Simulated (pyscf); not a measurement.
Thermochemistry of product channels of •C≡N + CH₄ on the doublet surface, in kcal/mol, from ωB97M-D3(BJ)/def2-TZVP energies (ideal gas, 1 atm, RRHO with modes under 100 cm⁻¹ raised to 100, one conformer, R ln 2 for rigid chiral ones). Single points on ωB97X-D3(BJ)/def2-SVP structures (PySCF, gas phase).

```json
[
 {"products": "H₂C=N• + CH₂ [triplet]", "ΔE": "+59.8", "ΔH(298 K)": "+55.7", "ΔG(600 K)": "+51.1", "ΔG(1200 K)": "?"},
 {"products": "•H₂C–C≡N + H₂", "ΔE": "-26.8", "ΔH(298 K)": "-31.8", "ΔG(600 K)": "-30.9", "ΔG(1200 K)": "-32.2"},
 {"products": "H₃C–CH=N•", "ΔE": "?", "ΔH(298 K)": "-47.5", "ΔG(600 K)": "-30.0", "ΔG(1200 K)": "-13.1"},
 {"products": "•HC=N–CH₃", "ΔE": "-32.3", "ΔH(298 K)": "-30.2", "ΔG(600 K)": "-12.9", "ΔG(1200 K)": "+4.0"},
 {"products": "H₃C–C•=NH", "ΔE": "-38.6", "ΔH(298 K)": "-36.8", "ΔG(600 K)": "-19.7", "ΔG(1200 K)": "-3.4"},
 {"products": "HC≡N + CH₂ [triplet] + H•", "ΔE": "+91.8", "ΔH(298 K)": "+83.3", "ΔG(600 K)": "+65.1", "ΔG(1200 K)": "+44.2"}
]
```

**Question.** Fill in the missing entries.

**Answer.** 
- H₂C=N• + CH₂ [triplet], ΔG(1200 K): +45.5
- H₃C–CH=N•, ΔE: -49.4

The channel to •HC=N–CH₃ turns unfavourable between 298 and 1200 K (ΔG from -21.6 kcal/mol to +4.0 kcal/mol).

These are energies of the channels, which say nothing of barriers.
